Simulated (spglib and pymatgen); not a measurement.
The cell below is in an arbitrary setting: basis, origin, orientation and order of atoms are not standard.

```yaml
crystal:
  lattice:
    - [-5.41606, 0.00000, -5.41606]
    - [10.83212, 5.41606, 5.41606]
    - [-5.41606, -5.41606, -10.83212]
  atoms:
    - { symbol: C, position: [0.14206, 0.88599, 0.39543] }
    - { symbol: C, position: [0.89206, 0.63599, 0.64543] }
    - { symbol: Mo, position: [0.29437, 0.43676, 0.84466] }
    - { symbol: Mo, position: [0.54437, 0.68676, 0.59466] }
    - { symbol: Mo, position: [0.73975, 0.08522, 0.19620] }
    - { symbol: Mo, position: [0.69283, 0.83522, 0.84466] }
    - { symbol: Mo, position: [0.34129, 0.08522, 0.59466] }
    - { symbol: Mo, position: [0.34129, 0.68676, 0.19620] }
    - { symbol: Mo, position: [0.48975, 0.83522, 0.44620] }
    - { symbol: Mo, position: [0.94283, 0.68676, 0.19620] }
    - { symbol: Mo, position: [0.09129, 0.83522, 0.84466] }
    - { symbol: Mo, position: [0.69283, 0.43676, 0.44620] }
    - { symbol: Mo, position: [0.09129, 0.43676, 0.44620] }
    - { symbol: Mo, position: [0.94283, 0.08522, 0.59466] }
    - { symbol: Ni, position: [0.72525, 0.46918, 0.81224] }
    - { symbol: Ni, position: [0.01706, 0.26099, 0.52043] }
    - { symbol: Ni, position: [0.97611, 0.05280, 0.22862] }
    - { symbol: Ni, position: [0.39249, 0.13642, 0.81224] }
    - { symbol: Ni, position: [0.30887, 0.05280, 0.22862] }
    - { symbol: Ni, position: [0.01706, 0.26099, 0.02043] }
    - { symbol: Ni, position: [0.05801, 0.46918, 0.81224] }
    - { symbol: Ni, position: [0.64163, 0.38556, 0.22862] }
    - { symbol: Ni, position: [0.64163, 0.05280, 0.89586] }
    - { symbol: Ni, position: [0.39249, 0.46918, 0.14500] }
    - { symbol: Ni, position: [0.51706, 0.26099, 0.02043] }
    - { symbol: Ni, position: [0.01706, 0.76099, 0.02043] }
```

**Question.** Find the space group, the conventional cell and the occupied Wyckoff positions.

**Answer.** Cubic, point group m-3m, Pearson symbol cF104; the primitive cell holds 26 atoms. Sites, in one of the equivalent choices of origin:

Space group Fd-3m, origin choice 1 (No. 227); a = 10.8321 Å, b = 10.8321 Å, c = 10.8321 Å, α = 90.00°, β = 90.00°, γ = 90.00°

| atom | site | symmetry | x | y | z |
|---|---|---|---|---|---|
| Ni | 32e | .3m | 0.3332 | 0.3332 | 0.3332 |
| Ni | 16c | .-3m | 0.1250 | 0.1250 | 0.1250 |
| Mo | 48f | 2.mm | 0.0000 | 0.0000 | 0.3008 |
| C | 8b | -43m | 0.5000 | 0.5000 | 0.5000 |

Structure: Materials Project mp-30052, relaxed with DFT. Analysis: spglib and pymatgen, 0.01 Å.
